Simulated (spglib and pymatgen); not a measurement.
Space group C2/m (No. 12); a = 28.0190 Å, b = 3.5711 Å, c = 7.4388 Å, α = γ = 90.00°, β = 93.81°

```json
[
 {"atom": "Y", "site": "4i", "symmetry": "m", "x": "0.2064", "y": "0.5000", "z": "0.1161"},
 {"atom": "Y", "site": "4i", "symmetry": "m", "x": "0.3003", "y": "0.0000", "z": "0.3907"},
 {"atom": "Y", "site": "4i", "symmetry": "m", "x": "0.4120", "y": "0.0000", "z": "0.1715"},
 {"atom": "Y", "site": "4i", "symmetry": "m", "x": "0.0468", "y": "0.5000", "z": "0.2971"},
 {"atom": "Rh", "site": "2a", "symmetry": "2/m", "x": "0.0000", "y": "0.0000", "z": "0.0000"},
 {"atom": "Rh", "site": "4i", "symmetry": "m", "x": "0.1099", "y": "0.0000", "z": "0.4924"},
 {"atom": "Rh", "site": "4i", "symmetry": "m", "x": "0.1168", "y": "0.0000", "z": "0.1280"},
 {"atom": "C", "site": "4i", "symmetry": "m", "x": "0.0228", "y": "0.0000", "z": "0.7555"},
 {"atom": "C", "site": "4i", "symmetry": "m", "x": "0.0479", "y": "0.0000", "z": "0.6141"},
 {"atom": "C", "site": "4i", "symmetry": "m", "x": "0.1683", "y": "0.0000", "z": "0.3470"},
 {"atom": "C", "site": "4i", "symmetry": "m", "x": "0.2162", "y": "0.0000", "z": "0.3646"},
 {"atom": "C", "site": "4i", "symmetry": "m", "x": "0.3413", "y": "0.5000", "z": "0.1258"},
 {"atom": "C", "site": "4i", "symmetry": "m", "x": "0.2931", "y": "0.5000", "z": "0.1311"}
]
```

Q: List the spots of the zero-order Laue zone for the beam along [112].

A: one of each Friedel pair, out to 0.70 1/Å (kinematic intensities, thin crystal, no double diffraction; above 0.5 % of the strongest):

```csv
hkl,g (1/Å),d (Å),I (%)
2 0 -1,0.148,6.744,2.1
1 -1 0,0.282,3.542,2.1
4 0 -2,0.297,3.372,38
1 1 -1,0.312,3.207,2.8
3 -1 -1,0.326,3.069,7.7
3 1 -2,0.398,2.510,100
5 -1 -2,0.420,2.380,2.5
6 0 -3,0.445,2.248,2.5
5 1 -3,0.514,1.946,7.7
7 -1 -3,0.539,1.854,1.3
8 0 -4,0.593,1.686,7.5
7 1 -4,0.643,1.555,1.7
6 -2 -2,0.652,1.535,1.0
9 -1 -4,0.670,1.492,17
4 2 -3,0.700,1.429,15
```

Coordinates from mp-1191584 of the Materials Project (computed, not measured). Analysis: spglib and pymatgen, 0.01 Å.
